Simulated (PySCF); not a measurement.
Gas-phase reaction: 3 SnF4 + 3 SnCl2 → 4 SnF3 + 2 SnCl3

Energies from PySCF, thermal terms from the rigid-rotor harmonic-oscillator model, ideal gas at 1 bar. † marks an energy on the PBE0/def2-TZVP geometry and frequencies. MP2 and CCSD(T) freeze the core. Open shells (unrestricted): SnF3 (multiplicity 2), SnCl3 (multiplicity 2); the rest are closed-shell singlets. B3LYP is the form with VWN-RPA correlation. Sn: scalar-relativistic def2 core potential, no spin-orbit coupling. SnF3, SnCl3: computed as isolated molecules; such fragments, hydroxides, amides, oligomers or adducts are transient or little studied in the gas. MP2 isn't extrapolated to the basis-set limit; its ΔH°(298 K) is 482.8 kJ in def2-SVP and 559.5 kJ in def2-TZVPP. CCSD(T) isn't extrapolated to the basis-set limit. The harmonic model lacks anharmonicity and excited electronic states, which grow with temperature; levels with a mode under 35 cm⁻¹ are left out. Soft modes under 120 cm⁻¹ make the harmonic entropy rough for SnCl2, SnCl3.

ΔH° and ΔS° at 298 K: B3LYP/def2-TZVP† 462 kJ, 75 J/K; BLYP/def2-TZVP† 429 kJ, 75 J/K; CCSD(T)/def2-SVP† 499 kJ, 75 J/K; MP2/def2-SVP† 483 kJ, 75 J/K; PBE/def2-TZVP† 424 kJ, 75 J/K; PBE0/def2-QZVP† 456 kJ, 75 J/K.

Question: With the heat capacities included, give log10 K (1 bar) at 500, 800, 1200, 1400, 1600 K from B3LYP/def2-TZVP†, BLYP/def2-TZVP†, CCSD(T)/def2-SVP†, MP2/def2-SVP†, PBE/def2-TZVP†, PBE0/def2-QZVP†.

Answer: 
```json
[
 {"T (K)": "500", "B3LYP/def2-TZVP†": "-44.2", "BLYP/def2-TZVP†": "-40.9", "CCSD(T)/def2-SVP†": "-48.2", "MP2/def2-SVP†": "-46.5", "PBE/def2-TZVP†": "-40.4", "PBE0/def2-QZVP†": "-43.6"},
 {"T (K)": "800", "B3LYP/def2-TZVP†": "-26.1", "BLYP/def2-TZVP†": "-24.0", "CCSD(T)/def2-SVP†": "-28.6", "MP2/def2-SVP†": "-27.5", "PBE/def2-TZVP†": "-23.7", "PBE0/def2-QZVP†": "-25.7"},
 {"T (K)": "1200", "B3LYP/def2-TZVP†": "-16.0", "BLYP/def2-TZVP†": "-14.6", "CCSD(T)/def2-SVP†": "-17.7", "MP2/def2-SVP†": "-16.9", "PBE/def2-TZVP†": "-14.4", "PBE0/def2-QZVP†": "-15.8"},
 {"T (K)": "1400", "B3LYP/def2-TZVP†": "-13.1", "BLYP/def2-TZVP†": "-11.9", "CCSD(T)/def2-SVP†": "-14.5", "MP2/def2-SVP†": "-13.9", "PBE/def2-TZVP†": "-11.7", "PBE0/def2-QZVP†": "-12.9"},
 {"T (K)": "1600", "B3LYP/def2-TZVP†": "-11.0", "BLYP/def2-TZVP†": "-9.9", "CCSD(T)/def2-SVP†": "-12.2", "MP2/def2-SVP†": "-11.6", "PBE/def2-TZVP†": "-9.7", "PBE0/def2-QZVP†": "-10.8"}
]
```
